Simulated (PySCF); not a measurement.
disilene anion (H₄Si₂), SMILES [SiH2]=[SiH2] (connectivity only; charge and spin as stated), charge -1, multiplicity 2. Atoms are numbered in the order given.

```xyz
6

Si    -1.1595     0.1462     0.0000
Si     1.1595    -0.1462     0.0000
H     -1.6722    -0.7097    -1.1648
H     -1.6722    -0.7097     1.1648
H      1.6722     0.7097     1.1648
H      1.6722     0.7097    -1.1648
```
Charge -1, spin multiplicity 2.

The structure is a stationary point at PBE-D3(BJ)/def2-TZVPD. The multiplicity is an assumed one; other spin states were not compared.

These are PySCF with PBE/pcH-1 values and carry that method's errors.

Unrestricted Kohn–Sham, ⟨S²⟩ = 0.755. Hyperfine tensors hold the contact and dipolar terms, without spin-orbit corrections.

### Question
Estimate the hyperfine couplings. (An estimate is asked for; the answer gives what the named calculation found.)

### Answer

| nucleus | A(iso) (MHz) | A(iso) (G) | dipolar principal values (MHz) |
|---|---|---|---|
| 29Si no. 1 | -119.9 | -42.8 | -92.1, 43.7, 48.3 |
| 29Si no. 2 | -119.9 | -42.8 | -92.1, 43.7, 48.3 |
| 1H no. 3 | 20.4 | 7.3 | -5.2, 1.0, 4.2 |
| 1H no. 4 | 20.4 | 7.3 | -5.2, 1.0, 4.2 |
| 1H no. 5 | 20.4 | 7.3 | -5.2, 1.0, 4.2 |
| 1H no. 6 | 20.4 | 7.3 | -5.2, 1.0, 4.2 |

### Question
And the g tensor (effective nuclear charges for spin-orbit coupling, GIAO)? (The exact figures need the calculation; the answer reports its results.)

### Answer
principal values 2.0019, 2.0034, 2.0105; isotropic 2.0053.
